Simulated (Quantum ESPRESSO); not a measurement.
**A self-consistent single point of MnZn (Pm-3m, 2 atoms in the cell) with Quantum ESPRESSO**

Level of theory: PBEsol, GBRV 1.5 ultrasoft (PBESOL) pseudopotentials (plane waves; Quantum ESPRESSO).

This input was run:

```fortran
&control
 calculation = 'scf'
 prefix = 'mnzn'
 outdir = './work'
 pseudo_dir = './'
 tprnfor = .true.
 tstress = .true.
/
&system
 ibrav = 0
 celldm(1) = 5.6007324936
 nat = 2
 ntyp = 2
 ecutwfc = 50
 ecutrho = 400
 occupations = 'smearing'
 smearing = 'gauss'
 degauss = 0.0147
 nspin = 2
 starting_magnetization(1) = 0.267
/
&electrons
 conv_thr = 1e-10
 mixing_beta = 0.4
/
ATOMIC_SPECIES
Mn    54.9380  mn_pbesol_v1.5.uspp.F.UPF
Zn    65.3800  zn_pbesol_v1.uspp.F.UPF
ATOMIC_POSITIONS angstrom
Mn    0.0000000000    0.0000000000    0.0000000000
Zn    1.4818900000    1.4818900000    1.4818900000
K_POINTS automatic
9 9 9  1 1 1
CELL_PARAMETERS alat
   1.0000000000     0.0000000000     0.0000000000
   0.0000000000     1.0000000000     0.0000000000
   0.0000000000     0.0000000000     1.0000000000
```

Log, with long lists cut:

```
     Message from routine setup:
     using ibrav=0 with symmetry is DISCOURAGED, use correct ibrav instead
     G-vector sticks info
     --------------------
     sticks:   dense  smooth     PW     G-vecs:    dense   smooth      PW
     Sum         997     497    161                23703     8385    1551

     bravais-lattice index     =            0
     lattice parameter (alat)  =       5.6007  a.u.
     unit-cell volume          =     175.6849 (a.u.)^3
     number of atoms/cell      =            2
     number of atomic types    =            2
     number of electrons       =        35.00
     number of Kohn-Sham states=           22
     kinetic-energy cutoff     =      50.0000  Ry
     charge density cutoff     =     400.0000  Ry
     scf convergence threshold =      1.0E-10
     mixing beta               =       0.4000
     number of iterations used =            8  plain     mixing
     Exchange-correlation= SLA  PW   PSX  PSC
                           (   1   4  10   8   0   0   0)

     crystal axes: (cart. coord. in units of alat)
               a(1) = (   1.000000   0.000000   0.000000 )
               a(2) = (   0.000000   1.000000   0.000000 )
               a(3) = (   0.000000   0.000000   1.000000 )

     reciprocal axes: (cart. coord. in units 2 pi/alat)
               b(1) = (  1.000000  0.000000  0.000000 )
               b(2) = (  0.000000  1.000000  0.000000 )
               b(3) = (  0.000000  0.000000  1.000000 )

     ./mn_pbesol_v1.5.uspp.F.UPF
     Pseudo is Ultrasoft + core correction, Zval = 15.0
     Using radial grid of  859 points,  6 beta functions with:
     Q(r) pseudized with  8 coefficients,  rinner =    0.950   0.950   0.950
                                                       0.950   0.950

     ./zn_pbesol_v1.uspp.F.UPF
     Pseudo is Ultrasoft, Zval = 20.0
     Using radial grid of  943 points,  6 beta functions with:
     Q(r) pseudized with  8 coefficients,  rinner =    1.100   1.100   1.100
                                                       1.100   1.100

     atomic species   valence    mass     pseudopotential
     Mn               15.00    54.93800     Mn( 1.00)
     Zn               20.00    65.38000     Zn( 1.00)

     Starting magnetic structure
     atomic species   magnetization
     Mn              0.267
     Zn              0.000

     48 Sym. Ops., with inversion, found

   Cartesian axes

     site n.     atom                  positions (alat units)
         1        Mn     tau(   1) = (   0.0000000   0.0000000   0.0000000  )
         2        Zn     tau(   2) = (   0.5000000   0.5000000   0.5000000  )

     number of k points=    35  Gaussian smearing, width (Ry)=  0.0147
                       cart. coord. in units 2pi/alat
        k(    1) = (   0.0555556   0.0555556   0.0555556), wk =   0.0109739
        k(    2) = (   0.0555556   0.0555556   0.1666667), wk =   0.0329218
        k(    3) = (   0.0555556   0.0555556   0.2777778), wk =   0.0329218
   [... 32 lines left out ...]

     Dense  grid:    23703 G-vectors     FFT dimensions: (  36,  36,  36)

     Smooth grid:     8385 G-vectors     FFT dimensions: (  25,  25,  25)

     Initial potential from superposition of free atoms

     starting charge      34.4998, renormalised to      35.0000

     Self-consistent Calculation

     iteration #  1     ecut=    50.00 Ry     beta= 0.40
     Davidson diagonalization with overlap
     ethr =  1.00E-02,  avg # of iterations =  2.0

     total energy              =    -671.28058277 Ry
     estimated scf accuracy    <       2.38164366 Ry

     total magnetization       =     3.16 Bohr mag/cell
     absolute magnetization    =     3.30 Bohr mag/cell

     iteration #  2     ecut=    50.00 Ry     beta= 0.40
     Davidson diagonalization with overlap
     ethr =  6.80E-03,  avg # of iterations =  2.1

     total energy              =    -672.10423946 Ry
     estimated scf accuracy    <       1.62031789 Ry

     total magnetization       =     2.94 Bohr mag/cell
     absolute magnetization    =     3.10 Bohr mag/cell

     iteration #  3     ecut=    50.00 Ry     beta= 0.40
     Davidson diagonalization with overlap
     ethr =  4.63E-03,  avg # of iterations =  2.1

     total energy              =    -672.28548738 Ry
     estimated scf accuracy    <       0.14194526 Ry

     total magnetization       =     3.08 Bohr mag/cell
     absolute magnetization    =     3.32 Bohr mag/cell

   [... 9 blocks of this kind left out ...]

     iteration # 13     ecut=    50.00 Ry     beta= 0.40
     Davidson diagonalization with overlap
     ethr =  2.49E-11,  avg # of iterations =  2.3

     total energy              =    -672.30671483 Ry
     estimated scf accuracy    <          7.3E-09 Ry

     total magnetization       =     2.85 Bohr mag/cell
     absolute magnetization    =     3.11 Bohr mag/cell

     iteration # 14     ecut=    50.00 Ry     beta= 0.40
     Davidson diagonalization with overlap
     ethr =  2.07E-11,  avg # of iterations =  2.0

     Magnetic moment per site  (integrated on atomic sphere of radius R)
     atom   1 (R=0.357)  charge= 13.3943  magn=  2.8376
     atom   2 (R=0.357)  charge= 18.6904  magn= -0.0424

     End of self-consistent calculation

 ------ SPIN UP ------------

          k = 0.0556 0.0556 0.0556 (  1033 PWs)   bands (ev):

  -109.7776 -64.2149 -64.0786 -64.0786 -64.0777 -33.0582 -33.0580 -33.0580
     6.3816   8.4307   8.4307   9.0810   9.0810   9.0997  13.4828  13.4828
    14.8017  14.8765  14.8765  22.3432  22.3432  22.4806

          k = 0.0556 0.0556 0.1667 (  1040 PWs)   bands (ev):

  -109.7775 -64.2157 -64.0788 -64.0785 -64.0766 -33.0726 -33.0570 -33.0569
     6.8217   8.4847   8.5334   9.0489   9.0518   9.1136  13.4643  13.5104
    14.5669  14.6252  14.8711  20.0919  23.0626  23.1408

   [... 33 blocks of this kind left out ...]

 ------ SPIN DOWN ----------

          k = 0.0556 0.0556 0.0556 (  1033 PWs)   bands (ev):

  -109.7238 -64.0306 -64.0306 -64.0306 -60.9835 -29.9027 -29.9024 -29.9024
     6.5853   8.4679   8.4679   9.1357   9.1357   9.1474  15.4923  15.4923
    17.6763  17.7906  17.7906  22.7379  22.7379  22.8660

          k = 0.0556 0.0556 0.1667 (  1040 PWs)   bands (ev):

  -109.7238 -64.0319 -64.0306 -64.0305 -60.9821 -29.9196 -29.9012 -29.9010
     7.0237   8.5110   8.5695   9.0982   9.1030   9.1556  15.3614  15.5057
    17.3177  17.4101  17.7963  20.8246  23.5662  23.6213

   [... 33 blocks of this kind left out ...]

     the Fermi energy is    16.0584 ev

!    total energy              =    -672.30671483 Ry
     estimated scf accuracy    <          6.2E-11 Ry
     smearing contrib. (-TS)   =      -0.00165320 Ry
     internal energy E=F+TS    =    -672.30506164 Ry

     The total energy is F=E-TS. E is the sum of the following terms:
     one-electron contribution =    -436.80245387 Ry
     hartree contribution      =     235.16270046 Ry
     xc contribution           =     -68.13358416 Ry
     ewald contribution        =    -402.53172407 Ry

     total magnetization       =     2.85 Bohr mag/cell
     absolute magnetization    =     3.11 Bohr mag/cell

     convergence has been achieved in  14 iterations

     Forces acting on atoms (cartesian axes, Ry/au):

     atom    1 type  1   force =     0.00000000    0.00000000    0.00000000
     atom    2 type  2   force =     0.00000000    0.00000000    0.00000000

     Total force =     0.000000     Total SCF correction =     0.000000

          total   stress  (Ry/bohr**3)                   (kbar)     P=      -34.54
  -0.00023482   0.00000000   0.00000000          -34.54        0.00        0.00
   0.00000000  -0.00023482   0.00000000            0.00      -34.54        0.00
   0.00000000   0.00000000  -0.00023482            0.00        0.00      -34.54

   JOB DONE.
```

The run converged in 14 iterations.

The starting cell comes from a database of computed structures (which also holds hypothetical and non-ambient phases and stackings), without a prior relaxation at this level. Its lattice was rescaled by a random factor within 2.5 % of one. With one magnetic atom in the cell only a parallel order is possible. With a pressure of about -3 GPa the cell is away from its equilibrium volume at this level.
